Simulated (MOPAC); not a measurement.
Input for MOPAC: PM6 on CH4O2Pb (SMILES C[O][Pb][OH]), a point of a torsion scan.

```
PM6 1SCF PRECISE CHARGE=0 THREADS=1
CH4O2Pb

C     -1.41763385 1     0.19167905 1     0.68032298 1
O     -0.42090638 1     0.62733156 1    -0.17384839 1
Pb     0.95072935 1     0.33334691 1    -1.69338290 1
O      0.15254407 1    -1.17126186 1    -2.94690428 1
H     -2.14400194 1     0.99748505 1     0.84762516 1
H     -0.98594556 1    -0.08590373 1     1.65091344 1
H     -1.95517906 1    -0.67792251 1     0.27962407 1
H     -0.65738076 1    -1.66193156 1    -2.84679153 1
```

Program output:

```
*******************************************************************************
 **                                                                           **
 **                              MOPAC v23.2.5                                **
 **                                                                           **
 *******************************************************************************
 ** MOPAC's Digital Object Identifier: https://doi.org/10.5281/zenodo.6511958 **
 **                                                                           **
 ** Please cite the open-source release paper for use of this MOPAC version:  **
 ** J. E. Moussa and J. J. P. Stewart (2026)                                  **
 ** MOPAC: An open-source semiempirical molecular orbital program             **
 ** J. Open Source Softw., 11(119), 8025, https://doi.org/10.21105/joss.08025 **
 *******************************************************************************

                              PM6 CALCULATION RESULTS

 *******************************************************************************
 *  PM6        - The PM6 Hamiltonian to be used
 *
 *
 *
 *                 CHARGE ON SYSTEM = 0
 *
 *
 *
 *  PRECISE    - TIGHTER CRITERIA TO BE USED
 *  1SCF       - DO 1 SCF AND THEN STOP
 *  THREADS=1  - MULTI-THREADING NOT USED
 *  T=         - A TIME OF 172800.0 SECONDS REQUESTED
 *  DUMP=N     - RESTART FILE WRITTEN EVERY 7200.0 SECONDS REQUESTED
 *******************************************************************************
PM6 1SCF PRECISE CHARGE=0 THREADS=1
 CH4O2Pb

   ATOM   CHEMICAL          X               Y               Z
  NUMBER   SYMBOL      (ANGSTROMS)     (ANGSTROMS)     (ANGSTROMS)

     1       C         -1.41763385  *   0.19167905  *   0.68032298  *
     2       O         -0.42090638  *   0.62733156  *  -0.17384839  *
     3      Pb          0.95072935  *   0.33334691  *  -1.69338290  *
     4       O          0.15254407  *  -1.17126186  *  -2.94690428  *
     5       H         -2.14400194  *   0.99748505  *   0.84762516  *
     6       H         -0.98594556  *  -0.08590373  *   1.65091344  *
     7       H         -1.95517906  *  -0.67792251  *   0.27962407  *
     8       H         -0.65738076  *  -1.66193156  *  -2.84679153  *



          CARTESIAN COORDINATES

    NO.       ATOM           X           Y           Z

     1         C         -1.4176      0.1917      0.6803
     2         O         -0.4209      0.6273     -0.1738
     3        Pb          0.9507      0.3333     -1.6934
     4         O          0.1525     -1.1713     -2.9469
     5         H         -2.1440      0.9975      0.8476
     6         H         -0.9859     -0.0859      1.6509
     7         H         -1.9552     -0.6779      0.2796
     8         H         -0.6574     -1.6619     -2.8468

 General Reference for PM6:
 "Optimization of Parameters for Semiempirical Methods V: Modification of NDDO Approximations
 and Application to 70 Elements", J. J. P. Stewart, J. Mol. Mod., 13, 1173-1213 (2007)
 URL: https://link.springer.com/article/10.1007/s00894-007-0233-4

           Empirical Formula: C H4 O2 Pb  =     8 atoms



      MOLECULAR POINT GROUP   :   C1


      RHF CALCULATION, NO. OF DOUBLY OCCUPIED LEVELS = 12


 -------------------------------------------------------------------------------
 PM6 1SCF PRECISE CHARGE=0 THREADS=1
 CH4O2Pb



     1SCF WAS SPECIFIED, SO BFGS WAS NOT USED
     SCF FIELD WAS ACHIEVED


                              PM6 CALCULATION
                                                       MOPAC v23.2.5 Linux




          FINAL HEAT OF FORMATION =        -62.07064 KCAL/MOL =    -259.70354 KJ/MOL


          COSMO AREA              =        121.92 SQUARE ANGSTROMS
          COSMO VOLUME            =        106.28 CUBIC ANGSTROMS

          IONIZATION POTENTIAL    =         10.064125 EV
          HOMO LUMO ENERGIES (EV) =        -10.064 -1.733
          NO. OF FILLED LEVELS    =         12
          MOLECULAR WEIGHT        =        255.2414         POINT GROUP:  C1

          MOLECULAR DIMENSIONS (Angstroms)

            Atom       Atom       Distance
            H     5    O     4     4.93721
            H     7   Pb     3     2.73582
            H     8    H     6     1.91653


          SCF CALCULATIONS        =          1





   ATOM   CHEMICAL          X               Y               Z
  NUMBER   SYMBOL      (ANGSTROMS)     (ANGSTROMS)     (ANGSTROMS)

     1       C         -1.41763385  *   0.19167905  *   0.68032298  *
     2       O         -0.42090638  *   0.62733156  *  -0.17384839  *
     3      Pb          0.95072935  *   0.33334691  *  -1.69338290  *
     4       O          0.15254407  *  -1.17126186  *  -2.94690428  *
     5       H         -2.14400194  *   0.99748505  *   0.84762516  *
     6       H         -0.98594556  *  -0.08590373  *   1.65091344  *
     7       H         -1.95517906  *  -0.67792251  *   0.27962407  *
     8       H         -0.65738076  *  -1.66193156  *  -2.84679153  *

                             CARTESIAN COORDINATES

   1    C       -1.417633850     0.191679050     0.680322980
   2    O       -0.420906380     0.627331560    -0.173848390
   3   Pb        0.950729350     0.333346910    -1.693382900
   4    O        0.152544070    -1.171261860    -2.946904280
   5    H       -2.144001940     0.997485050     0.847625160
   6    H       -0.985945560    -0.085903730     1.650913440
   7    H       -1.955179060    -0.677922510     0.279624070
   8    H       -0.657380760    -1.661931560    -2.846791530


           Empirical Formula: C H4 O2 Pb  =     8 atoms



      MOLECULAR POINT GROUP   :   C1


                  EIGENVALUES
 -28.07467 -26.96684 -23.61111 -19.37609 -15.94476 -15.01832 -14.95553 -13.05021
 -11.32608 -11.04964 -10.11860 -10.06412  -1.73306  -0.56485  -0.31849   4.44138
   5.86333   5.90295   6.37320   6.49390


              NET ATOMIC CHARGES AND DIPOLE CONTRIBUTIONS

  ATOM NO.   TYPE          CHARGE      No. of ELECS.   s-Pop       p-Pop
    1          C          -0.072082        4.0721     1.06780     3.00429
    2          O          -0.729674        6.7297     1.68989     5.03979
    3         Pb           0.975991        3.0240     1.91632     1.10769
    4          O          -0.820525        6.8205     1.69077     5.12976
    5          H           0.112907        0.8871     0.88709
    6          H           0.107948        0.8921     0.89205
    7          H           0.097076        0.9029     0.90292
    8          H           0.328359        0.6716     0.67164
 DIPOLE           X         Y         Z       TOTAL
 POINT-CHG.     2.199     1.473     1.006     2.832
 HYBRID        -2.214    -1.321     0.241     2.589
 SUM           -0.014     0.151     1.247     1.256


          ATOMIC ORBITAL ELECTRON POPULATIONS

     Atom    s        px        py        pz
    1  C   1.06780   0.94325   1.07852   0.98252
    2  O   1.68989   1.57759   1.82218   1.64001
    3 Pb   1.91632   0.42756   0.34736   0.33277
    4  O   1.69077   1.55470   1.71746   1.85759
    5  H   0.88709
    6  H   0.89205
    7  H   0.90292
    8  H   0.67164

 **********************
 *                    *
 * JOB ENDED NORMALLY *
 *                    *
 **********************




 == MOPAC DONE ==
```

The run finished.

Cost: about 0.020 core-seconds (a rough figure).
